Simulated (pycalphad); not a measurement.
All values are pycalphad results on the COST 507 light-alloy database (1999) (1 atm), not direct measurements. The database dates from 1999; later assessments differ in places, in temperatures and in the compounds included. Phase fractions are per mole of atoms.

Task: Give the equilibrium state of Al-78Ce (at.%) at 500 K.

Result: AL_CEND3L, fraction 0.880, with 75.0 Ce at.%; FCC_A1, fraction 0.120, with >99.99 Ce at.%.

Task: Give the equilibrium state of Al-78Ce (at.%) at 750 K.

Result: 
```
T = 750.00 K, P = 101325 Pa, N = 1 mol of atoms
G = -69800 J/mol, H = -7964 J/mol, S = 82.45 J/(mol K)  (SER reference)
chemical potentials (J/mol): Al -108189, Ce -58972
phase             fraction      x(Al)      x(Ce)
AL_CEND3H           0.8800     0.2500     0.7500
FCC_A1              0.1200   1.58e-10     1.0000
```

Database names, with the compositions (at.%) that they take in these runs: AL_CEND3H: Ce 75 Al 25; AL_CEND3L: Ce 75 Al 25. FCC_A1 is fcc.
